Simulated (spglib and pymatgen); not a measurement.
Space group Imma (No. 74); a = 4.9089 Å, b = 5.2029 Å, c = 7.1525 Å, α = β = γ = 90.00°

```
atom  site  symmetry       x       y       z
----  ----  --------  ------  ------  ------
Ce      4e       mm2  0.0000  0.7500  0.1252
Fe      4c     .2/m.  0.2500  0.2500  0.2500
Co      4b     2/m..  0.0000  0.0000  0.5000
```

In the conventional cell, repeated periodically, the Fe atom at (0.2500, 0.2500, 0.2500) of the first cell is replaced by Sc; no atom relaxes.

Question: Give the symmetry of the changed crystal and its independent sites.

Answer: Monoclinic, point group 2/m (order 4, from 8), Pearson symbol mP12. Sites in one of the equivalent settings:

Space group P2/m (No. 10); a = 4.9089 Å, b = 5.2029 Å, c = 7.1525 Å, α = β = γ = 90.00°

```json
[
 {"atom": "Ce", "site": "2n", "symmetry": "m", "x": "0.2500", "y": "0.5000", "z": "0.1248"},
 {"atom": "Ce", "site": "2m", "symmetry": "m", "x": "0.2500", "y": "0.0000", "z": "0.3752"},
 {"atom": "Fe", "site": "1d", "symmetry": "2/m", "x": "0.5000", "y": "0.0000", "z": "0.0000"},
 {"atom": "Sc", "site": "1a", "symmetry": "2/m", "x": "0.0000", "y": "0.0000", "z": "0.0000"},
 {"atom": "Co", "site": "4o", "symmetry": "1", "x": "0.2500", "y": "0.2500", "z": "0.7500"},
 {"atom": "Fe", "site": "1f", "symmetry": "2/m", "x": "0.0000", "y": "0.5000", "z": "0.5000"},
 {"atom": "Fe", "site": "1h", "symmetry": "2/m", "x": "0.5000", "y": "0.5000", "z": "0.5000"}
]
```

Structure: Materials Project mp-1226668, relaxed with DFT. Worked out with spglib and pymatgen to 0.01 Å.
